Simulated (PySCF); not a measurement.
Gas-phase reaction: 3 SiCl2F2 → 2 SiCl3F + SiF4

Method: PySCF energies plus ideal-gas RRHO corrections (1 bar). † marks an energy on the PBE0/def2-TZVP geometry and frequencies; other levels use their own. 6-31G* has spherical d functions here. All species are closed-shell singlets. The harmonic model lacks anharmonicity and excited electronic states, which grow with temperature; levels with a mode under 35 cm⁻¹ are left out.

```json
[
 {"level": "BLYP/def2-TZVP†", "ΔE electronic, kJ": "2", "ΔH°(298 K), kJ": "2", "ΔS°(298 K), J/K": "-22", "ΔG°(1400 K), kJ": "33"},
 {"level": "HF/6-31G*", "ΔE electronic, kJ": "3", "ΔH°(298 K), kJ": "3", "ΔS°(298 K), J/K": "-22", "ΔG°(1400 K), kJ": "35"},
 {"level": "PBE0/def2-QZVP†", "ΔE electronic, kJ": "-2", "ΔH°(298 K), kJ": "-2", "ΔS°(298 K), J/K": "-22", "ΔG°(1400 K), kJ": "29"},
 {"level": "PBE0/def2-TZVP", "ΔE electronic, kJ": "-2", "ΔH°(298 K), kJ": "-2", "ΔS°(298 K), J/K": "-22", "ΔG°(1400 K), kJ": "30"},
 {"level": "ωB97M-V/def2-TZVP†", "ΔE electronic, kJ": "-1", "ΔH°(298 K), kJ": "-1", "ΔS°(298 K), J/K": "-22", "ΔG°(1400 K), kJ": "30"}
]
```
ΔH° is lowest at PBE0/def2-QZVP† and highest at HF/6-31G*. No reference value is set beside these.
